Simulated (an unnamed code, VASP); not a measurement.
# Cross-check of GaO (Ga2O2 monolayer) between VASP and the unnamed code, part 2 of 2

One calculation is typed for both programs; each brings its own data sets. How far apart do they land? Of the first pair: The structure shown is the start of the unnamed-code relaxation below; VASP solves that cell, so the two are compared at the walk's first step.

VASP 6.6.1 and the unnamed code.

So far: The starting structure; the unnamed code: relaxation, PBE with D3(BJ); VASP: single point, PBE with D3(BJ), start cell, pair 1.

### Step 3. VASP: single point, PBE with D3(BJ), start cell, pair 1 (continued)

Level of this step: PBE with D3(BJ); plane waves and PAW (O, Ga_d) (VASP).

Numbers of over 12 decimals in the logs are rounded to 6 here.

From OUTCAR (step 3):

```text
ion  position               nearest neighbor table
   1  0.333  0.667  0.448-   3 1.91   3 1.91   3 1.91
   2  0.333  0.667  0.552-   4 1.91   4 1.91   4 1.91
   3  0.000  0.000  0.469-   1 1.91   1 1.91   1 1.91   4 2.44
   4  0.000  0.000  0.531-   2 1.91   2 1.91   2 1.91   3 2.44

  LATTYP: Found a hexagonal cell.
 ALAT       =     2.9796000000
 C/A-ratio  =    13.1560722916

 Subroutine GETGRP returns: Found 12 space group operations
 (whereof 12 operations were pure point group operations)

The static configuration has the point symmetry D_3h.

 Found     19 irreducible k-points:

   k-points           NKPTS =     19   k-points in BZ     NKDIM =     19   number of bands    NBANDS=     25

   dimension x,y,z NGX =    24 NGY =   24 NGZ =  294
   dimension x,y,z NGXF=    48 NGYF=   48 NGZF=  588

   ENCUT  =  520.0 eV  38.22 Ry    6.18 a.u.   5.54  5.54 72.89*2*pi/ulx,y,z

   NELECT =      38.0000    total number of electrons

 k-points in reciprocal lattice and weights: Automatic mesh
   0.00000000  0.00000000  0.00000000       0.007
   0.08333333 -0.00000000  0.00000000       0.042
   0.16666667 -0.00000000  0.00000000       0.042
   0.25000000 -0.00000000  0.00000000       0.042
   0.33333333 -0.00000000  0.00000000       0.042
   0.41666667 -0.00000000  0.00000000       0.042
   0.50000000 -0.00000000  0.00000000       0.021
   0.08333333  0.08333333  0.00000000       0.042
   0.16666667  0.08333333  0.00000000       0.083
[...]
0.33333333  0.25000000  0.00000000       0.083
   0.33333333  0.33333333  0.00000000       0.014

 dipolmoment           0.000000      0.000000      0.000005 electrons x Angstroem

 average (electrostatic) potential at core
       1 -80.2114       2 -80.2113       3 -74.5775       4 -74.5775

 E-fermi :  -4.6638

 k-point     1 :       0.0000    0.0000    0.0000
  band No.  band energies     occupation
    ...
     15      -7.2212      2.00000
     16      -7.2212      2.00000
     17      -7.1875      2.00000
     18      -7.1875      2.00000
     19      -6.3224      2.00000
     20      -3.5061      0.00000
     21      -0.4163      0.00000
     22       1.5863      0.00000
     23       1.7042      0.00000
     24       1.8927      0.00000
    ...

 k-point     2 :       0.0833   -0.0000    0.0000
  band No.  band energies     occupation
    ...
     15      -7.6123      2.00000
     16      -7.5691      2.00000
     17      -7.3015      2.00000
     18      -7.2617      2.00000
     19      -6.2186      2.00000
     20      -3.1385      0.00000
     21      -0.0841      0.00000
     22       1.7204      0.00000
     23       1.8636      0.00000
     24       2.0497      0.00000
    ...

 k-point     3 :       0.1667   -0.0000    0.0000
  band No.  band energies     occupation
    ...
     15      -8.4411      2.00000
     16      -8.2299      2.00000
     17      -7.5170      2.00000
     18      -7.4604      2.00000
     19      -6.0641      2.00000
     20      -2.3580      0.00000
     21       0.6347      0.00000
     22       2.1092      0.00000
     23       2.3373      0.00000
     24       2.5185      0.00000
    ...

 Edisp (eV)   -0.58551

  Total       3.08311     3.08311     0.11886     0.00000     0.00000     0.00000
  in kB      16.38963    16.38962     0.63183     0.00000     0.00000     0.00000
  external pressure =       11.14 kB  Pullay stress =        0.00 kB

  energy-cutoff  :      520.00
  volume of cell :      301.39
      direct lattice vectors                 reciprocal lattice vectors
     2.979600000  0.000000000  0.000000000     0.335615519  0.193767732  0.000000000
    -1.489800000  2.580409000  0.000000000     0.000000000  0.387535464  0.000000000
     0.000000000  0.000000000 39.199833000     0.000000000  0.000000000  0.025510313

 POSITION                                       TOTAL-FORCE (eV/Angst)
 -----------------------------------------------------------------------------------
      0.00000      1.72027     17.55000         0.000000     -0.000000      0.372198
      0.00000      1.72027     21.64983         0.000000     -0.000000     -0.372198
      0.00000      0.00000     18.37992        -0.000000      0.000000     -0.696042
      0.00000      0.00000     20.81992        -0.000000      0.000000      0.696042
 -----------------------------------------------------------------------------------
    total drift:                                0.000000     -0.000704      0.000922

  FREE ENERGIE OF THE ION-ELECTRON SYSTEM (eV)
  ---------------------------------------------------
  free  energy   TOTEN  =       -21.8536935805 eV

  energy  without entropy=      -21.8536935804  energy(sigma->0) =      -21.85369358

 vacuum level on the upper side and lower side of the slab         1.862         1.862

 total charge
# of ion       s       p       d       tot
------------------------------------------
    1        1.571   3.449   0.000   5.020
    2        1.571   3.449   0.000   5.020
    3        0.821   0.827  10.143  11.791
    4        0.821   0.827  10.143  11.791
--------------------------------------------------
tot          4.784   8.551  20.285  33.621

[... 3 further parts left out ...]
```

### Step 4. Comparison

Known differences besides the potentials themselves: the unnamed code cuts the interaction across the vacuum, VASP repeats the sheet with a dipole correction (LDIPOL); the cutoff is 420 eV in the unnamed code and 520 eV in VASP. Total energies have different zeros and are not compared.

Forces (eV/Å; atoms numbered as in POSCAR):

```tsv
atom	unnamed code x, y, z	VASP x, y, z
O1	0.000, 0.000, 0.420	0.000, 0.000, 0.372
O2	0.000, 0.000, -0.420	0.000, 0.000, -0.372
Ga3	0.000, 0.000, -0.735	0.000, 0.000, -0.696
Ga4	0.000, 0.000, 0.735	0.000, 0.000, 0.696
```

The forces differ by 25 meV/Å r.m.s., which is 7.8 % of the r.m.s. force of 0.322 eV/Å (both taken over all components). Where the cell holds vacuum, a pressure given here is an average over it and none of the material.

### Step 5. The unnamed code: relaxation, PBE with D3(BJ)

This run makes the geometry at which the two programs are then compared.

The structure compared here is the end of the unnamed-code relaxation.

This is the run of step 2 again, met here at its other cell.

### Step 6. VASP: single point, PBE with D3(BJ), relaxed cell, pair 2

The same cell, functional, mesh and smearing now go to VASP, with its own data sets.

INCAR

```
SYSTEM = GaO
PREC = Accurate
ENCUT = 520
EDIFF = 1E-06
NELM = 120
ISMEAR = -1
SIGMA = 0.05
LREAL = .FALSE.
ALGO = Normal
GGA = PE
IVDW = 12
NBANDS = 25
LORBIT = 11
LWAVE = .FALSE.
LCHARG = .FALSE.
ISIF = 2
LDIPOL = .TRUE.
IDIPOL = 3
DIPOL = 0.5 0.5 0.5
LVHAR = .TRUE.
LASPH = .TRUE.
GGA_COMPAT = .FALSE.
EFERMI = MIDGAP
NELMDL = -8
```

POSCAR

```
GaO
1.0
    3.0828470200      0.0000000000      0.0000000000
   -1.5414235100      2.6698238353      0.0000000000
    0.0000000000      0.0000000000     39.1998328572
O Ga
2 2
Direct
    0.3333333333      0.6666666667      0.4493648567
    0.3333333333      0.6666666667      0.5506351433
    0.0000000000      0.0000000000      0.4682184232
    0.0000000000      0.0000000000      0.5317815768
```

KPOINTS

```
Automatic mesh
0
Gamma
12 12 1
0 0 0
```

Potentials, in the order of the species: O and Ga_d (PBE family, release 64).

Command:

```
$ mpirun -np 1 vasp_std
```

Output:

```text
[... set-up lines as in an earlier step ...]
 entering main loop
       N       E                     dE             d eps       ncg     rms          rms(c)
DAV:   1     0.312701740084E+03    0.31270E+03   -0.17374E+04  1086   0.138E+03
DAV:   2     0.347663789061E+02   -0.27794E+03   -0.26695E+03  1310   0.313E+02
DAV:   3    -0.216786112077E+02   -0.56445E+02   -0.55512E+02  1183   0.140E+02
DAV:   4    -0.246302238917E+02   -0.29516E+01   -0.29451E+01  1397   0.381E+01
[...]
DAV:  23    -0.214577745292E+02   -0.43570E-05   -0.19650E-07   887   0.339E-03    0.355E-04
DAV:  24    -0.214577776955E+02   -0.31663E-05   -0.11237E-07   860   0.187E-03    0.348E-04
DAV:  25    -0.214577785347E+02   -0.83921E-06   -0.25470E-08   872   0.190E-03
   1 F= -.22005083E+02 E0= -.22005083E+02  d E =-.780898E-08
```

Hardware: 1 MPI rank of Intel Xeon Platinum 8375C at 2.90GHz (Ice Lake), shared host.

Parts of OUTCAR (step 6):

```text
 Edisp (eV)   -0.54730

  Total       0.23263     0.23263     0.02862     0.00000     0.00000     0.00000
  in kB       1.15520     1.15520     0.14211     0.00000     0.00000     0.00000
  external pressure =        0.82 kB  Pullay stress =        0.00 kB

 POSITION                                       TOTAL-FORCE (eV/Angst)
 -----------------------------------------------------------------------------------
     -0.00000      1.77988     17.61503        -0.000000      0.000000     -0.047732
     -0.00000      1.77988     21.58481        -0.000000      0.000000      0.047732
      0.00000      0.00000     18.35408         0.000000     -0.000000      0.043480
      0.00000      0.00000     20.84575         0.000000     -0.000000     -0.043480
 -----------------------------------------------------------------------------------
    total drift:                                0.000001     -0.000000     -0.000000

  FREE ENERGIE OF THE ION-ELECTRON SYSTEM (eV)
  ---------------------------------------------------
  free  energy   TOTEN  =       -22.0050825800 eV

  energy  without entropy=      -22.0050825722  energy(sigma->0) =      -22.00508258

[... 1 part as in an earlier step ...]

[... 2 further parts left out ...]
[key lines of the parts left out:]
E-fermi :  -4.3753
```

### Step 7. Side by side

The two programs side by side:

```tsv
quantity	unnamed code	VASP	difference
gap on the k mesh (eV)	1.704	1.686	+0.018
```

Forces (eV/Å; atoms numbered as in POSCAR):

```tsv
atom	unnamed code x, y, z	VASP x, y, z
O1	0.000, 0.000, -0.001	0.000, 0.000, -0.048
O2	0.000, 0.000, 0.001	0.000, 0.000, 0.048
Ga3	0.000, 0.000, 0.001	0.000, 0.000, 0.043
Ga4	0.000, 0.000, -0.001	0.000, 0.000, -0.043
```

The forces differ by 26 meV/Å r.m.s., where the r.m.s. force is 0.001 eV/Å in the unnamed code and 0.026 eV/Å in VASP: the atoms lie near their places of rest in the unnamed code, so a percentage would say little (all taken over all components). A gap on the mesh is an upper bound, since the band edges may lie between its points. Where the cell holds vacuum, a pressure given here is an average over it and none of the material.

### Step 8. What came out

```yaml
r_m_s_force_difference_single_point_pbe_with_d3_bj_start_cell_pair_1: 7.8 % of the r.m.s. force
r_m_s_force_difference_single_point_pbe_with_d3_bj_relaxed_cell_pair_2: 26 meV/Å
```

In words: The r.m.s. force difference is 7.8 % of the r.m.s. force (single point, PBE with D3(BJ), start cell, pair 1), beyond the 3 % picked in this series as the mark of a large difference. What causes the difference of the single point, PBE with D3(BJ), start cell, pair 1 pair stays open here. What causes the difference of the single point, PBE with D3(BJ), relaxed cell, pair 2 pair stays open here. Such differences can come from data sets, numerical settings and the points named under the comparisons, not from the functional's error against experiment.

[Lines on the potential files, build, host, timing and source positions are cut from VASP's logs without a mark.]

[Logs are printed without paths, hosts, clocks, repeated set-up lines and the standing remarks that a program may print on its own settings, such as how far it seeks lower states.]

[Hosts, paths, dates, database ids (printed as entryN), source tags and the programs' standing remarks are cut or masked in the printed files.]

[VASP runs that did not converge can be left out without a line of their own.]
